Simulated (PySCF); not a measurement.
Gas-phase reaction: 4 SiHCl2 + Si2H6 ⇌ 2 SiCl4 + 2 Si2H5

Energies from PySCF, thermal terms from the rigid-rotor harmonic-oscillator model, ideal gas at 1 bar. † marks an energy on the PBE0/def2-TZVP geometry and frequencies; other levels use their own. MP2 and CCSD(T) freeze the core. Open shells (unrestricted): SiHCl2 (multiplicity 2), Si2H5 (multiplicity 2); the rest are closed-shell singlets. SiHCl2, Si2H5: computed as isolated molecules; such fragments, hydroxides, amides, oligomers or adducts are transient or little studied in the gas. MP2 isn't extrapolated to the basis-set limit. CCSD(T) isn't extrapolated to the basis-set limit.

```csv
level,"ΔH°(298 K), kJ"
CCSD(T)/def2-SVP†,-353
HF/def2-TZVP†,-236
MP2/def2-SVP†,?
PBE/def2-SVP,?
PBE/def2-TZVP†,-296
```

Question: What belongs in the gaps?

Answer: 
- MP2/def2-SVP†, ΔH°(298 K), kJ: -363
- PBE/def2-SVP, ΔH°(298 K), kJ: -313
